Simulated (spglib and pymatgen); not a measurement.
**Sr$_{2}$CuO$_{3}$: a form to analyse**

Space group Immm (No. 71); a = 3.517 Å, b = 3.928 Å, c = 12.616 Å, α = 90.00°, β = 90.00°, γ = 90.00°

| atom | site | symmetry | x | y | z |
|---|---|---|---|---|---|
| Sr | 4j | mm2 | 0.5000 | 0.0000 | 0.1469 |
| Cu | 2d | mmm | 0.0000 | 0.5000 | 0.0000 |
| O | 2a | mmm | 0.0000 | 0.0000 | 0.0000 |
| O | 4j | mm2 | 0.0000 | 0.5000 | 0.1542 |

Problem. With the formal charges Sr +2, Cu +2, O -2, give the electrostatic site potentials and the Ewald energy per formula unit.

Solution. Ewald energy -125.73 eV per Sr2CuO3 (-12131 kJ/mol). Potentials: Sr (4j) -19.70 V, Cu (2d) -24.18 V, O (2a) 22.10 V, O (4j) 20.03 V (zero of potential: the cell average). This is the point-charge term alone, without repulsion, polarisation or covalency.

Coordinates from mp-5456 of the Materials Project (computed, not measured). Worked out with spglib and pymatgen to 0.01 Å.
